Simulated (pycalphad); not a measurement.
All values are pycalphad results on the COST 507 light-alloy database (1999) (1 atm), not direct measurements. The database dates from 1999; later assessments differ in places, in temperatures and in the compounds included. Amounts are mole fractions of atoms.

Question: Give the equilibrium state of Ti-4.59Al (at.%) at 947 °C.

Answer: BCC_A2, fraction 0.956, with 4.5 Al at.%; HCP_A3, fraction 0.044, with 6.2 Al at.%.

BCC_A2 is bcc; HCP_A3 is hcp.
